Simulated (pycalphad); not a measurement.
**Effect of Ni content in Cu-Ni**

Computed with pycalphad from the COST 507 light-alloy database (1999), at 1 atm. The data set is of 1999 and partly superseded. Phase fractions are per mole of atoms.

One of these alloys has its liquidus at 1363 K, its solidus at 1361 K, and holds fcc 1.00 at 750 K. Which?
A. Cu-1.6Ni (at.%)
B. Cu-2.4Ni (at.%)
C. Cu-0.8Ni (at.%)

C, Cu-0.8Ni (at.%). The others: Cu-1.6Ni (at.%), liquidus 1368, solidus 1364; Cu-2.4Ni (at.%), liquidus 1372, solidus 1367
